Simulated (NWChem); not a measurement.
# C$_{5}$H$_{2}$F$_{2}$; SMILES FC(C#C)(F)C#C

```xyz
9

C      2.2114     0.0000    -1.1572
C      1.2178     0.0000    -0.4703
C      0.0000     0.0000     0.3553
F      0.0000    -1.0869     1.1629
F      0.0000     1.0869     1.1629
C     -1.2178     0.0000    -0.4703
C     -2.2114     0.0000    -1.1572
H      3.0976     0.0000    -1.7665
H     -3.0976     0.0000    -1.7665
```
Atoms are numbered in this order, from 1.

Program: NWChem. Pople sets run with spherical d functions. Medium grid unless said otherwise, to which SCAN and Minnesota functionals are sensitive. The geometry was optimised at PBE0/def2-SVP. Total energies of different functionals are on different scales.

```
level                                           energy (Ha)  highest occupied level (eV)  orbital gap (eV)  dipole (D)
----------------------------------------------  -----------  ---------------------------  ----------------  ----------
B3LYP/6-31G*                                      -391.2341                        -7.86              7.46        2.26
PBE/6-31G*                                        -390.8032                        -6.85              5.64        2.06
MPW1K/6-31G*                                      -391.1031                        -9.17              9.59        2.46
M06/6-31G*                                        -391.0343                        -8.27              8.02        2.40
B3PW91/6-31G*                                     -391.0808                        -7.98              7.48        2.28
LDA (Slater exchange, PW92)/6-31G*                -388.1899                        -7.02              5.55        2.17
M05-2X/6-31G*                                     -391.1989                        -9.62             10.41        2.46
LC-BLYP (range parameter 0.33 per bohr)/6-31G*    -390.4165                       -10.47             12.46        2.23
```
